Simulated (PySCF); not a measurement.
Gas-phase reaction: 2 AlF₂ + Cl₂ = 2 AlClF + F₂

Method: PySCF energies plus ideal-gas RRHO corrections (1 bar). The comparison is the NASA 1993 polynomial table, which mixes measured and estimated data. After a fit of one offset per element over all species, the range-separated, M06-2X, PBE0/def2-QZVP and CCSD(T)/def2-TZVPP enthalpies, where run, lie to one side of the table for AlF₂ (+60 kJ/mol), AlClF (+54 kJ/mol): a fault of the table's entry, another state or a shared error of the levels is possible; this was not checked at source. † marks an energy on the PBE0/def2-TZVP geometry and frequencies; other levels use their own. CCSD(T) freezes the core. 6-31G* has spherical d functions here. Open shells (unrestricted): AlF₂ (multiplicity 2), AlClF (multiplicity 2); the rest are closed-shell singlets. CCSD(T) isn't extrapolated to the basis-set limit. The table's entry may be an old estimate for AlF₂, AlClF (not checked at source).

```
level                ΔH°(298 K), kJ
-------------------  --------------
table                         410.0
CCSD(T)/def2-TZVPP†      (withheld)
HF/6-31G*                     382.5
M06-2X/def2-TZVP†        (withheld)
PBE/def2-SVP                  334.0
PBE/def2-TZVP†                378.9
PBE0/def2-QZVP†          (withheld)
PBE0/def2-SVP†                343.2
PBE0/def2-TZVP                390.4
ωB97M-V/def2-TZVP†       (withheld)
```

Problem. What belongs in the gaps?

Solution. 
- CCSD(T)/def2-TZVPP†, ΔH°(298 K), kJ: 397.6
- M06-2X/def2-TZVP†, ΔH°(298 K), kJ: 411.3
- PBE0/def2-QZVP†, ΔH°(298 K), kJ: 401.2
- ωB97M-V/def2-TZVP†, ΔH°(298 K), kJ: 395.8
